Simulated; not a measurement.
Input for the program: R-PBE/def2-TZVPPD on C5H8ts. Files ending in .json are basis or fitting sets from the Basis Set Exchange.

Input for the program:
```yaml
crystal:
  periodic: [false, false, false]
  atoms:
    - {symbol: C, position_ang: [-1.29962300, -0.90485300, -0.02015500]}
    - {symbol: C, position_ang: [-1.20594700, 0.50581700, -0.01341400]}
    - {symbol: C, position_ang: [0.00000000, 1.18336100, 0.15330100]}
    - {symbol: C, position_ang: [1.20594800, 0.50581400, -0.01342200]}
    - {symbol: C, position_ang: [1.29962600, -0.90485100, -0.02014700]}
    - {symbol: H, position_ang: [2.16879700, -1.32754900, -0.51569700]}
    - {symbol: H, position_ang: [1.03204100, -1.45438500, 0.87316600]}
    - {symbol: H, position_ang: [2.03713000, 1.08558300, -0.39850400]}
    - {symbol: H, position_ang: [0.00000100, 2.26291300, 0.08590500]}
    - {symbol: H, position_ang: [-2.03713300, 1.08558700, -0.39848100]}
    - {symbol: H, position_ang: [-2.16879600, -1.32754000, -0.51571600]}
    - {symbol: H, position_ang: [-0.00001100, -1.18194200, -0.52080800]}
    - {symbol: H, position_ang: [-1.03205900, -1.45439400, 0.87315800]}
basis:
  gaussian:
    orbitals: def2-TZVPPD.json
hamiltonian:
  xc: {name: PBE}
scf: {lower_state_search: off}
```

It printed:

```
WARN dft: RAYON_NUM_THREADS=1 ignored (pool sized by the plan → 1); use --threads N
Functional definition: PBE
these checks for a lower state are left out or cut short: stability, starts, cluster_reference, orbital_swaps, neighbouring_geometries, increment
integrals: 0.24 GiB planned
1342 factors; their error is unknown
mean field: 2.15 GiB planned
mean field evaluation 1: about -5292.2891 eV, gradient 7.9e1 eV
mean field evaluation 2: about -5262.5154 eV, gradient 1.3e2 eV
mean field evaluation 4: about -5307.6202 eV, gradient 9.1e0 eV
mean field evaluation 8: about -5307.8168 eV, gradient 9.6e-2 eV
mean field evaluation 16: about -5307.7581 eV, gradient 4.2e-4 eV
mean field -5307.75803561 eV, -195.0565100810 hartree, gradient 3.7e-6 eV, S^2 0.000000; 0 other end points of the search recorded, 0 dependent functions left out
reference -5307.75808500 eV, -195.0565118959 hartree; 19, 19 occupied and 302, 302 virtual orbitals, 1342 factors
Total energy: -5307.75808500 eV, -195.0565118959 hartree
Checks for a lower state left out: stability, starts, cluster_reference, orbital_swaps, neighbouring_geometries, increment
```

The calculation finished and met its thresholds.

Cost: about 7 core-seconds (a rough figure).
